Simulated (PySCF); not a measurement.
Gas-phase reaction: 3 ZnF2 + 2 CF ⇌ 3 Zn + 2 CF4

Method: PySCF energies plus ideal-gas RRHO corrections (1 bar). † marks an energy on the PBE0/def2-TZVP geometry and frequencies; other levels use their own. MP2 and CCSD(T) freeze the core. Open shells (unrestricted): CF (multiplicity 2, electronic degeneracy 4); the rest are closed-shell singlets. Spin-orbit splitting is ignored; it lowers the true energy and changes the entropy of CF. Zn: all electrons, no relativistic terms. MP2 isn't extrapolated to the basis-set limit; its ΔH°(298 K) is -521.0 kJ in def2-SVP and -461.4 kJ in def2-TZVPP. CCSD(T) isn't extrapolated to the basis-set limit; its ΔH°(298 K) is -565.0 kJ in def2-SVP and -472.7 kJ in def2-TZVPP. The harmonic model lacks anharmonicity and excited electronic states, which grow with temperature; levels with a mode under 35 cm⁻¹ are left out.

ΔH° and ΔS° at 298 K: BLYP/def2-TZVP† -473 kJ, -180 J/K; CCSD(T)/def2-TZVPP† -473 kJ, -180 J/K; MP2/def2-TZVPP† -461 kJ, -180 J/K; PBE/def2-SVP -664 kJ, -181 J/K; PBE/def2-TZVP† -538 kJ, -180 J/K.

**Question.** With the heat capacities included, give log10 K (1 bar) at 500, 1200, 1400, 1800, 2000 K from BLYP/def2-TZVP†, CCSD(T)/def2-TZVPP†, MP2/def2-TZVPP†, PBE/def2-SVP, PBE/def2-TZVP†.

**Answer.** 
| T (K) | BLYP/def2-TZVP† | CCSD(T)/def2-TZVPP† | MP2/def2-TZVPP† | PBE/def2-SVP | PBE/def2-TZVP† |
|---|---|---|---|---|---|
| 500 | 39.9 | 39.8 | 38.7 | 59.7 | 46.7 |
| 1200 | 10.7 | 10.7 | 10.2 | 19.0 | 13.6 |
| 1400 | 7.8 | 7.8 | 7.3 | 14.9 | 10.2 |
| 1800 | 3.9 | 3.9 | 3.5 | 9.4 | 5.7 |
| 2000 | 2.5 | 2.5 | 2.2 | 7.5 | 4.2 |
